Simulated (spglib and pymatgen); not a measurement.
Space group I4cm (No. 108); a = b = 8.092 Å, c = 23.328 Å, α = β = γ = 90.00°

| atom | site | symmetry | x | y | z |
|---|---|---|---|---|---|
| Sm | 8c | ..m | 0.1636 | 0.3364 | 0.3136 |
| Sm | 8c | ..m | 0.3349 | 0.1651 | 0.1945 |
| Sm | 4a | 4.. | 0.0000 | 0.0000 | 0.1079 |
| Sm | 4a | 4.. | 0.0000 | 0.0000 | 0.3922 |
| Al | 4a | 4.. | 0.0000 | 0.0000 | 0.2500 |
| Al | 8c | ..m | 0.1192 | 0.3808 | 0.0959 |
| Fe | 8c | ..m | 0.1772 | 0.3228 | 0.4394 |
| Fe | 8c | ..m | 0.3237 | 0.1763 | 0.0553 |
| Fe | 16d | 1 | 0.2081 | 0.0678 | 0.4986 |
| Fe | 4b | 2.mm | 0.0000 | 0.5000 | 0.4996 |
| Fe | 8c | ..m | 0.3852 | 0.1148 | 0.4048 |

Q: Which lines does a powder of this crystal give with Cu Kα radiation (λ = 1.54184 Å)?

A: Simulated powder pattern, Cu Kα, λ = 1.54184 Å (kinematic, ideal powder, no thermal factors, no anomalous dispersion; the 30 strongest lines at most, above 1 %, up to 2θ = 90°):

```json
[
 {"2θ (°)": "7.58", "I/Imax (%)": "55", "hkl": "(002)"},
 {"2θ (°)": "21.76", "I/Imax (%)": "23", "hkl": "(114)"},
 {"2θ (°)": "23.27", "I/Imax (%)": "17", "hkl": "(202)"},
 {"2θ (°)": "24.90", "I/Imax (%)": "26", "hkl": "(211)"},
 {"2θ (°)": "26.82", "I/Imax (%)": "25", "hkl": "(204)"},
 {"2θ (°)": "27.18", "I/Imax (%)": "96", "hkl": "(213)"},
 {"2θ (°)": "31.27", "I/Imax (%)": "29", "hkl": "(220)"},
 {"2θ (°)": "31.28", "I/Imax (%)": "100", "hkl": "(215)"},
 {"2θ (°)": "31.92", "I/Imax (%)": "19", "hkl": "(206)"},
 {"2θ (°)": "34.52", "I/Imax (%)": "33", "hkl": "(118)"},
 {"2θ (°)": "34.93", "I/Imax (%)": "17", "hkl": "(224)"},
 {"2θ (°)": "35.07", "I/Imax (%)": "88", "hkl": "(310)"},
 {"2θ (°)": "35.93", "I/Imax (%)": "16", "hkl": "(312)"},
 {"2θ (°)": "36.66", "I/Imax (%)": "45", "hkl": "(217)"},
 {"2θ (°)": "38.04", "I/Imax (%)": "68", "hkl": "(208)"},
 {"2θ (°)": "38.42", "I/Imax (%)": "45", "hkl": "(314)"},
 {"2θ (°)": "38.60", "I/Imax (%)": "35", "hkl": "(0 0 10)"},
 {"2θ (°)": "42.28", "I/Imax (%)": "16", "hkl": "(316)"},
 {"2θ (°)": "42.92", "I/Imax (%)": "33", "hkl": "(219)"},
 {"2θ (°)": "44.81", "I/Imax (%)": "15", "hkl": "(325)"},
 {"2θ (°)": "46.43", "I/Imax (%)": "45", "hkl": "(411)"},
 {"2θ (°)": "47.68", "I/Imax (%)": "17", "hkl": "(330)"},
 {"2θ (°)": "50.44", "I/Imax (%)": "25", "hkl": "(420)"},
 {"2θ (°)": "50.45", "I/Imax (%)": "31", "hkl": "(415)"},
 {"2θ (°)": "53.13", "I/Imax (%)": "14", "hkl": "(3 1 10)"},
 {"2θ (°)": "55.27", "I/Imax (%)": "23", "hkl": "(408)"},
 {"2θ (°)": "57.31", "I/Imax (%)": "22", "hkl": "(2 1 13)"},
 {"2θ (°)": "57.76", "I/Imax (%)": "36", "hkl": "(338)"},
 {"2θ (°)": "67.02", "I/Imax (%)": "20", "hkl": "(3 1 14)"},
 {"2θ (°)": "82.29", "I/Imax (%)": "18", "hkl": "(628)"}
]
```

Coordinates from mp-1219263 of the Materials Project (computed, not measured). Worked out with spglib and pymatgen to 0.01 Å.
